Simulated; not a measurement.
# A low-energy model for Tl2WCl6 (started from the K2PtCl6 type) (Fm-3m): bands, U and J

Wanted: the parameters of a Hubbard-Kanamori model for Tl2WCl6 (started from the K2PtCl6 type) (Fm-3m).

Main program and level: unnamed code; non-magnetic LDA, then constrained RPA, plane waves, PAW.

The structure was built from a prototype and need not be the compound's stable phase.

**1. Set-up**

Symmetry: Fm-3m, No. 225, cubic system. The conventional cell has a = 9.435 Å, b = 9.435 Å, c = 9.435 Å, α = 90.00°, β = 90.00°, γ = 90.00°. Nearest to Tl lie 12 Cl at 3.34 Å. Nearest to W lie 6 Cl at 2.33 Å. Nearest to Cl lie 1 W at 2.33 Å. Farther neighbours and most contacts between anions are not listed.

The structure was relaxed with LDA. The structure type comes from a generator and need not be one that this composition takes. The structure was generated from a model, not taken from a measurement. The runs that relaxed it are not among those shown. The program's search for lower electronic states was switched off, so nothing shows that the state found is the lowest. Spin-orbit coupling is left out unless a step names it. The default PAW set here is soft_2. Its files were made with PBE.

**2. LDA bands and orbital weights**

This step: DFT, LDA, plane waves, PAW.

Contents of input.yaml:

```yaml
crystal:
  lattice:
    - [4.71728927, 0.0, 4.71728927]
    - [4.71728927, 4.71728927, 0.0]
    - [0.0, 4.71728927, 4.71728927]
  atoms:
    - { symbol: Tl, position: [0.25, 0.25, 0.25] }
    - { symbol: Tl, position: [0.75, 0.75, 0.75] }
    - { symbol: W, position: [0.0, 0.0, 0.0] }
    - { symbol: Cl, position: [0.2471839755, 0.2471839755, 0.7528160245] }
    - { symbol: Cl, position: [0.7528160245, 0.7528160245, 0.2471839755] }
    - { symbol: Cl, position: [0.2471839755, 0.7528160245, 0.2471839755] }
    - { symbol: Cl, position: [0.7528160245, 0.2471839755, 0.7528160245] }
    - { symbol: Cl, position: [0.7528160245, 0.2471839755, 0.2471839755] }
    - { symbol: Cl, position: [0.2471839755, 0.7528160245, 0.7528160245] }
kpoints:
  mp_grid: { grid: [4, 4, 4] }
  band_path:
    path:
      - [[0.0, 0.0, 0.0], [0.5, 0.0, 0.5], [0.625, 0.25, 0.625]]
      - [[0.375, 0.375, 0.75], [0.0, 0.0, 0.0], [0.5, 0.5, 0.5], [0.5, 0.25, 0.75], [0.5, 0.0, 0.5]]
    npoints: 10
hamiltonian:
  xc: lda
scf:
  occupations: { method: gaussian, width: 0.08 }
  n_extra_bands: 19
  max_iter: 150
  lower_state_search: "off"
output:
  eigenvalues: true
  forces: true
  stress: true
  fatbands: true
  write_density: true
  write_potential: true
  elf: true
  volumetric_format: npy
```

The run is started by

```console
$ dft run input.yaml --threads 4 --pin off --max-ram 14745MiB --backend cpu --events-out ev --progress --plain --runs-dir out
```

Numbers of over 12 decimals in the logs are rounded to 6 here.

Log:

```text
scf.n_extra_bands = 19 over 41 filled bands (N_el = 82.0): the run solves 60 bands
Engine: dft, aarch64-unknown-linux-gnu
Pseudopotentials: kind: paw
Pseudopotential: Tl, paw, valence charge 13, recommended cutoff 420 eV (normal), Tl.paw
Pseudopotential: W, paw, valence charge 14, recommended cutoff 420 eV (normal), W.paw
Pseudopotential: Cl, paw, valence charge 7, recommended cutoff 420 eV (normal), Cl.paw
Functional definition: SPW92
  exchange = slater_x
  correlation = pw_c
Crystal: 9 atoms, lattice volume = 209.946 Å³
Basis set: ecut = 420 eV, 4111 PW (Γ)
Bands: 60, of which v1, the nominal top of the filled ones, is band 41 counted from 1 (40 counted from 0)
Symmetry: 48 space group operations
Space group: Fm-3m (ITA 225), of the structure as read, at distance tolerance 5.9e-5 Å
k-points: 8 of 64
Non-local potential: Tl, projectors of the file, l = 0: 2, l = 1: 2, l = 2: 2, l = 3: 1
Non-local potential: W, projectors of the file, l = 0: 3, l = 1: 2, l = 2: 2, l = 3: 1
Non-local potential: Cl, projectors of the file, l = 0: 2, l = 1: 2, l = 2: 2
PAW form: soft (Blöchl's): semilocal exchange-correlation on the pseudo side does not see the compensation charge
PAW frozen core: Tl, regenerated for the run's functional, and the local potential with it (the file was generated under x = pbe(κ = 0.804, μ = 0.219515), c = pbe(β = 0.066725))
PAW frozen core: W, regenerated for the run's functional, and the local potential with it (the file was generated under x = pbe(κ = 0.804, μ = 0.219515), c = pbe(β = 0.066725))
PAW frozen core: Cl, regenerated for the run's functional, and the local potential with it (the file was generated under x = pbe(κ = 0.804, μ = 0.219515), c = pbe(β = 0.066725))
PAW one-centre angular grid: Tl, 590 points (default); XC on 64 Gauss nodes
PAW one-centre angular grid: W, 590 points (default); XC on 64 Gauss nodes
PAW one-centre angular grid: Cl, 110 points (default); XC on 64 Gauss nodes
Initial density: superposition of atomic densities (neutral atoms: chi_scale 0, normalization atom), corrected by the library's trained network
Initial wavefunctions: pseudopotential atomic-orbital guess
Functional: x = slater, c = lda
SCF iter   1: F=—  HF=-38695.247765 eV  |F-HF|=—  |Δ(HF+E_count)|=         —  Δρ=8.19e-3  dr2=2.24e-1  ethr=1.77e-3  ⟨swp⟩=5.8  Hψ=2058  notcnv=0  defer=57
preconditioner: auto → Kerker (q_TF=auto, 2.333 Å⁻¹)  [metal: Δε(μ)=0.045 eV  Ē_g=13.149 eV  σ=0.080 eV  W_gap=0.31  n_scr=58 (ndim 8)  ℏωp=22.0 eV  f_vac=0.007  D(μ)=12.88/eV (n_scr^D=136)]
SCF iter   2: F=—  HF=-38695.200963 eV  |F-HF|=—  |Δ(HF+E_count)|=   4.68e-2  Δρ=3.46e-3  dr2=2.21e-2  ethr=2.73e-4  ⟨swp⟩=2.0  Hψ=597  notcnv=0  defer=69
SCF iter   3: F=—  HF=-38695.194947 eV  |F-HF|=—  |Δ(HF+E_count)|=   6.02e-3  Δρ=1.37e-3  dr2=4.19e-3  ethr=2.69e-5  ⟨swp⟩=1.2  Hψ=408  notcnv=0  defer=69
SCF iter   4: F=—  HF=-38695.193786 eV  |F-HF|=—  |Δ(HF+E_count)|=   1.16e-3  Δρ=2.67e-4  dr2=3.36e-4  ethr=5.11e-6  ⟨swp⟩=2.6  Hψ=649  notcnv=0  defer=69
SCF iter   5: F=—  HF=-38695.193729 eV  |F-HF|=—  |Δ(HF+E_count)|=   5.70e-5  Δρ=8.01e-5  dr2=4.09e-5  ethr=4.10e-7  ⟨swp⟩=1.8  Hψ=465  notcnv=0  defer=69
SCF iter   6: F=—  HF=-38695.193543 eV  |F-HF|=—  |Δ(HF+E_count)|=   1.87e-4  Δρ=2.83e-5  dr2=3.72e-6  ethr=4.99e-8  ⟨swp⟩=2.5  Hψ=654  notcnv=0  defer=69
SCF iter   7: F=—  HF=-38695.193542 eV  |F-HF|=—  |Δ(HF+E_count)|=   9.25e-7  Δρ=9.32e-6  dr2=6.34e-7  ethr=4.53e-9  ⟨swp⟩=2.1  Hψ=683  notcnv=0  defer=69
SCF iter   8: F=—  HF=-38695.193542 eV  |F-HF|=—  |Δ(HF+E_count)|=   7.49e-8  Δρ=3.96e-6  dr2=1.18e-7  ethr=7.74e-10  ⟨swp⟩=2.4  Hψ=665  notcnv=0  defer=69
SCF iter   9: F=-38695.193542 eV  HF=-38695.193542 eV  |F-HF|=7.13e-10  |Δ(HF+E_count)|=   6.96e-9  Δρ=1.21e-6  dr2=6.03e-9  ethr=1.22e-10  ⟨swp⟩=16.9  Hψ=3495  notcnv=0
SCF 1 converged in 9 iterations: F = -38695.193542 eV  dr2 = 6.03e-9
  greatest PAW one-centre occupation: 1.000 electrons in one spin orbital (limit 2), on the W atom at site 2 (counted from 0), in its partial waves of l = 0
NSCF: frozen V_eff on 62 k-points
SCF converged after 9 iterations
Free energy (F): -38695.193542 eV
Harris-Foulkes:  -38695.193542 eV  (|F-HF|=7.13e-10)
Internal energy: -38695.153083 eV  (E = F + TS)
E sigma→0 (E₀):  -38695.173312 eV
Entropy (-TS):   -0.040459 eV (-4.495 meV/atom)
Fermi energy:    7.538007 eV
--- Per-component energies (eV) ---
  E_band       = -374.452672
  E_kinetic    = 2081.139868
  E_local      = -4715.106643  (includes V_loc(G=0)·N_el)
  E_nonlocal   = 832.877269
  E_hartree    = 1670.152496
  E_xc         = -1357.390798
  E_vxc        = -1251.941508  (∫ρ·V_xc dr)
  E_paw        = -31792.491597  (= ΣΔE_a)
  E_vpaw       = -661.727110  (= ΣTr[D̂ρ^β])
  E_aug_tail   = 0.000590  (compensation charges beyond the density's cutoff)
  E_ewald      = -5415.477249
  E_core_change = 1.142982  (= ΣΔE_core)
  E_smearing   = -0.040459  (= −TS)
  E_closure    = -0.000000  (closes the sum)
  Σ components = -38695.193542   (vs F -38695.193542, Δ=0.00e0)
--- Forces (eV/Å), atoms counted from 1 ---
  atom   1  Tl    -0.00000000    -0.00000000     0.00000000
  atom   2  Tl    -0.00000000    -0.00000000     0.00000000
  atom   3  W     -0.00000000     0.00000000     0.00000000
  atom   4  Cl    -0.00722469     0.00000000    -0.00000000
  atom   5  Cl     0.00722469    -0.00000000    -0.00000000
  atom   6  Cl    -0.00000000     0.00000000    -0.00722469
  atom   7  Cl    -0.00000000    -0.00000000     0.00722469
  atom   8  Cl    -0.00000000    -0.00722469     0.00000000
  atom   9  Cl     0.00000000     0.00722469     0.00000000
  max |Σ_I F_I| component: 1.30e-17 eV/Å
--- Stress (GPa, compression-positive) ---
        0.024862       0.000000      -0.000000
        0.000000       0.024862      -0.000000
       -0.000000       0.000000       0.024862
  P = ⅓ Tr σ = 0.0249 GPa (0.249 kbar)
--- Band table (eV; the first three rows and the last of 8) ---
  k-point 0: bands = [... 37 lower, 4.9195, 4.9195, 4.9195, 7.0738, 7.0738, 7.0738, 11.3927, 11.3927, ... 15 higher]
  k-point 1: bands = [... 37 lower, 4.6803, 4.6803, 4.7541, 7.3100, 7.3402, 7.3402, 10.7369, 10.9543, ... 15 higher]
  k-point 2: bands = [... 37 lower, 4.5038, 4.5038, 4.6459, 7.5685, 7.5700, 7.5700, 9.5567, 9.8163, ... 15 higher]
  k-point 7: bands = [... 37 lower, 4.4647, 4.7621, 4.7621, 7.7807, 7.7807, 8.0691, 9.7671, 9.9058, ... 15 higher]
```

Elapsed: 9.8 s, on 4 threads of Arm Neoverse V2, shared host; peak memory 0.78 GiB.

Numbers from this step:

| Property | Result |
| --- | --- |
| pressure | 0.02486 GPa |

Electronic bands along the path, in eV, zero at the Fermi level:

```csv
point,band 38,band 39,band 40,band 41,band 42,band 43,band 44,band 45
Γ,-2.62,-2.62,-2.62,-0.46,-0.46,-0.46,3.85,3.85
halfway,-3.08,-3.00,-2.61,-0.35,0.03,0.03,2.78,3.03
X,-3.15,-2.60,-2.38,-0.09,0.53,0.53,1.48,2.31
halfway,-3.14,-2.66,-2.44,-0.04,0.50,0.52,1.60,2.39
U,-3.08,-2.82,-2.63,0.04,0.42,0.46,1.95,2.62
jump to K,-3.08,-2.82,-2.63,0.04,0.42,0.46,1.95,2.62
halfway,-2.99,-2.95,-2.82,-0.11,-0.09,-0.08,2.98,3.24
Γ,-2.62,-2.62,-2.62,-0.46,-0.46,-0.46,3.85,3.85
halfway,-2.86,-2.86,-2.78,-0.23,-0.20,-0.20,3.20,3.42
L,-3.03,-3.03,-2.89,0.03,0.03,0.03,2.02,2.28
halfway,-3.08,-3.00,-2.83,0.11,0.14,0.31,2.25,2.33
W,-3.07,-2.78,-2.78,0.24,0.24,0.53,2.23,2.37
halfway,-3.09,-2.72,-2.50,0.01,0.45,0.53,1.71,2.47
X,-3.15,-2.60,-2.38,-0.09,0.53,0.53,1.48,2.31
```

Of the projections kept (W 5d, Cl 3p), the largest for each band there; the rest of the weight can lie on other orbitals:

| point | band 38 | band 39 | band 40 | band 41 | band 42 | band 43 | band 44 | band 45 |
| --- | --- | --- | --- | --- | --- | --- | --- | --- |
| Γ | Cl 3p 1.00 | Cl 3p 1.00 | Cl 3p 1.00 | W 5d 0.77 | W 5d 0.77 | W 5d 0.77 | W 5d 0.52 | W 5d 0.52 |
| X | Cl 3p 0.99 | Cl 3p 1.00 | Cl 3p 0.61 | W 5d 0.67 | W 5d 0.69 | W 5d 0.69 | Cl 3p 0.03 | W 5d 0.55 |
| U | Cl 3p 0.52 | Cl 3p 0.99 | Cl 3p 0.57 | W 5d 0.67 | W 5d 0.69 | W 5d 0.67 | Cl 3p 0.09 | W 5d 0.51 |
| K | Cl 3p 0.52 | Cl 3p 0.99 | Cl 3p 0.57 | W 5d 0.67 | W 5d 0.69 | W 5d 0.67 | Cl 3p 0.09 | W 5d 0.51 |
| Γ | Cl 3p 1.00 | Cl 3p 1.00 | Cl 3p 1.00 | W 5d 0.77 | W 5d 0.77 | W 5d 0.77 | W 5d 0.52 | W 5d 0.52 |
| L | Cl 3p 0.98 | Cl 3p 0.98 | Cl 3p 0.60 | W 5d 0.60 | W 5d 0.72 | W 5d 0.72 | Cl 3p 0.03 | W 5d 0.06 |

Valence density in the ac plane of the conventional cell at fractional y = 0.000, with atoms of W and Cl within 0.2 Å of it. It is the smooth field of the valence electrons, not physical close to the nuclei.

Ten even steps from '0' (0.0 e/Å³) to '9' (5.0 e/Å³), each cell a mean:
```
98212323200000000132221159
53101222100000000012210024
11000000000000000000000001
21000000000011000000000011
32100000000133210000000023
03100000001221310000000122
23100000001222310000000022
21000000000123210000000012
00000000000011100000000000
00000111000122100011100000
00001233211378510123310000
00001312311699931230220000
00001322211599821232320000
00000122100245310122210000
00000000000011100000000000
10000000000112100000000001
32100000000233210000000013
13100000001220310000000122
23100000000222310000000122
32100000000122100000000012
11000000000000000000000001
21000111000000000011100012
85101233100000000123321137
99312302200000000131231169
```
Columns run along a (9.4 Å), rows up along c (9.4 Å), edges of the conventional cell, whose origin can differ from the input's. Atoms in or near the plane, at fractional coordinates: W at (0.00, 0.00), W at (0.50, 0.50), Cl at (0.25, 0.00), Cl at (0.75, 0.50), Cl at (0.25, 0.50), Cl at (0.75, 0.00), Cl at (0.00, 0.25), Cl at (0.50, 0.75), Cl at (0.00, 0.75), Cl at (0.50, 0.25).

ELF in the ac plane of the conventional cell at fractional y = 0.000, with atoms of W and Cl within 0.2 Å of it. It is the smooth field of the valence electrons, not physical close to the nuclei.

Values, 13 rows by 16 columns, each cell a mean:
```
0.54 0.35 0.60 0.75 0.78 0.79 0.24 0.03 0.03 0.12 0.68 0.82 0.72 0.73 0.31 0.54
0.47 0.32 0.24 0.52 0.62 0.30 0.18 0.49 0.54 0.28 0.21 0.56 0.59 0.30 0.25 0.44
0.69 0.76 0.28 0.05 0.05 0.15 0.72 0.82 0.78 0.80 0.30 0.05 0.05 0.14 0.67 0.76
0.69 0.84 0.37 0.03 0.02 0.19 0.74 0.71 0.62 0.81 0.35 0.03 0.03 0.20 0.78 0.76
0.71 0.44 0.14 0.37 0.40 0.19 0.35 0.59 0.61 0.44 0.16 0.34 0.43 0.19 0.32 0.67
0.09 0.08 0.58 0.84 0.79 0.67 0.26 0.48 0.50 0.29 0.53 0.79 0.83 0.71 0.18 0.07
0.01 0.17 0.76 0.74 0.55 0.77 0.36 0.53 0.42 0.42 0.65 0.64 0.63 0.83 0.34 0.01
0.20 0.10 0.46 0.81 0.80 0.57 0.23 0.40 0.43 0.25 0.45 0.76 0.83 0.61 0.12 0.16
0.80 0.60 0.16 0.22 0.25 0.12 0.45 0.71 0.72 0.57 0.17 0.21 0.26 0.12 0.46 0.78
0.61 0.84 0.40 0.03 0.02 0.22 0.78 0.70 0.58 0.83 0.39 0.03 0.02 0.22 0.80 0.72
0.76 0.69 0.20 0.09 0.12 0.13 0.61 0.83 0.83 0.74 0.21 0.10 0.11 0.12 0.57 0.76
0.40 0.25 0.32 0.67 0.75 0.45 0.13 0.33 0.37 0.15 0.30 0.71 0.72 0.43 0.22 0.37
0.48 0.40 0.64 0.70 0.69 0.81 0.30 0.02 0.01 0.14 0.74 0.78 0.62 0.76 0.34 0.56
```
Columns run along a (9.4 Å), rows up along c (9.4 Å), edges of the conventional cell, whose origin can differ from the input's. Atoms in or near the plane, at fractional coordinates: W at (0.00, 0.00), W at (0.50, 0.50), Cl at (0.25, 0.00), Cl at (0.75, 0.50), Cl at (0.25, 0.50), Cl at (0.75, 0.00), Cl at (0.00, 0.25), Cl at (0.50, 0.75), Cl at (0.00, 0.75), Cl at (0.50, 0.25).

(Part 1 of 2 ends here.)

[Paths, hosts, dates, memory and timing lines, banners, echoed tables and standing remarks are left out of the program output.]

[Logs are printed without paths, hosts, clocks, repeated set-up lines and the standing remarks that a program may print on its own settings, such as how far it seeks lower states.]

[Runs of the session that timed out or met a known fault of the program may be left out.]

[Hosts, paths, dates, database ids (printed as entryN), source tags and the programs' standing remarks are cut or masked in the printed files.]
